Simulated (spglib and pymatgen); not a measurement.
An unreduced description of a crystal follows.

```cif
data_Al8As16Ba12
_chemical_formula_sum 'Al8 As16 Ba12'
_space_group_name_H-M_alt 'P 1'
_space_group_IT_number 1
_cell_length_a 18.47788
_cell_length_b 11.96024
_cell_length_c 16.87566
_cell_angle_alpha 135.131
_cell_angle_beta 89.760
_cell_angle_gamma 130.336
loop_
_space_group_symop_operation_xyz
  'x, y, z'
loop_
_atom_site_label
_atom_site_type_symbol
_atom_site_fract_x
_atom_site_fract_y
_atom_site_fract_z
_atom_site_occupancy
Al1 Al 0.37903 0.91720 0.26305 1
Al2 Al 0.87903 0.34458 0.76305 1
Al3 Al 0.99697 0.15308 0.38099 1
Al4 Al 0.37903 0.16674 0.51259 1
Al5 Al 0.49697 0.83000 0.13053 1
Al6 Al 0.99697 0.40262 0.63053 1
Al7 Al 0.87903 0.59412 0.01259 1
Al8 Al 0.49697 0.58046 0.88099 1
As1 As 0.78106 0.88876 0.48189 1
As2 As 0.74887 0.27302 0.25766 1
As3 As 0.02827 0.63246 0.03706 1
As4 As 0.84773 0.11474 0.35652 1
As5 As 0.28106 0.23068 0.59781 1
As6 As 0.59494 0.51652 0.79577 1
As7 As 0.12713 0.47418 0.13592 1
As8 As 0.24887 0.71766 0.75766 1
As9 As 0.34773 0.27138 0.85652 1
As10 As 0.52827 0.47582 0.53706 1
As11 As 0.59494 0.13244 0.41169 1
As12 As 0.62713 0.02954 0.63592 1
As13 As 0.28106 0.61476 0.98189 1
As14 As 0.09494 0.85844 0.91169 1
As15 As 0.09494 0.24252 0.29577 1
As16 As 0.78106 0.50468 0.09781 1
Ba1 Ba 0.03189 0.04796 0.54068 1
Ba2 Ba 0.51859 0.25132 0.85494 1
Ba3 Ba 0.85741 0.92896 0.69376 1
Ba4 Ba 0.01859 0.47336 0.35494 1
Ba5 Ba 0.51859 0.59620 0.19982 1
Ba6 Ba 0.35741 0.15100 0.19376 1
Ba7 Ba 0.01859 0.81824 0.69982 1
Ba8 Ba 0.53189 0.07480 0.04068 1
Ba9 Ba 0.34411 0.67240 0.35290 1
Ba10 Ba 0.85741 0.27384 0.03864 1
Ba11 Ba 0.35741 0.49588 0.53864 1
Ba12 Ba 0.84411 0.69924 0.85290 1
```

### Question
What is the symmetry of this crystal? Give space group, standard cell and sites.

### Answer
Orthorhombic, point group mmm, Pearson symbol oP36; the primitive cell holds 36 atoms. Sites, in one of the equivalent choices of origin:

Space group Pnma (No. 62); a = 7.526 Å, b = 11.905 Å, c = 11.960 Å, α = β = γ = 90.00°

```
atom  site  symmetry       x       y       z
----  ----  --------  ------  ------  ------
Ba      8d         1  0.0806  0.0776  0.1390
Ba      4c       .m.  0.0939  0.2500  0.7634
Al      8d         1  0.0590  0.1252  0.4637
As      8d         1  0.1569  0.5580  0.3870
As      4c       .m.  0.1891  0.7500  0.0277
As      4c       .m.  0.4097  0.2500  0.1717
```

The structure is the DFT-relaxed one (GGA, GGA+U or r2SCAN) of Materials Project entry mp-1202519. Analysis: spglib and pymatgen, 0.01 Å.
